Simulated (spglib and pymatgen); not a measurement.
# TbSnPd structure problem

Data:

```yaml
crystal:
  lattice:
    - [7.23121, 0.00000, 0.00000]
    - [0.00000, 4.62176, 0.00000]
    - [0.00000, 0.00000, 7.95723]
  atoms:
    - { symbol: Tb, position: [0.00892, 0.75000, 0.20673] }
    - { symbol: Tb, position: [0.99108, 0.25000, 0.79327] }
    - { symbol: Tb, position: [0.49108, 0.25000, 0.70673] }
    - { symbol: Tb, position: [0.50892, 0.75000, 0.29327] }
    - { symbol: Sn, position: [0.19455, 0.75000, 0.58758] }
    - { symbol: Sn, position: [0.80545, 0.25000, 0.41242] }
    - { symbol: Sn, position: [0.30545, 0.25000, 0.08758] }
    - { symbol: Sn, position: [0.69455, 0.75000, 0.91242] }
    - { symbol: Pd, position: [0.79595, 0.75000, 0.58378] }
    - { symbol: Pd, position: [0.20405, 0.25000, 0.41622] }
    - { symbol: Pd, position: [0.70405, 0.25000, 0.08378] }
    - { symbol: Pd, position: [0.29595, 0.75000, 0.91622] }
```

Q: What is the symmetry of this crystal? Give space group, standard cell and sites.

A: Orthorhombic, point group mmm, Pearson symbol oP12; the primitive cell holds 12 atoms. Sites, in one of the equivalent choices of origin:

Space group Pnma (No. 62); a = 7.2312 Å, b = 4.6218 Å, c = 7.9572 Å, α = β = γ = 90.00°

```csv
atom,site,symmetry,x,y,z
Tb,4c,.m.,0.0089,0.7500,0.2067
Sn,4c,.m.,0.3055,0.2500,0.0876
Pd,4c,.m.,0.2040,0.2500,0.4162
```

Coordinates from mp-21401 of the Materials Project (computed, not measured). Analysis: spglib and pymatgen, 0.01 Å.
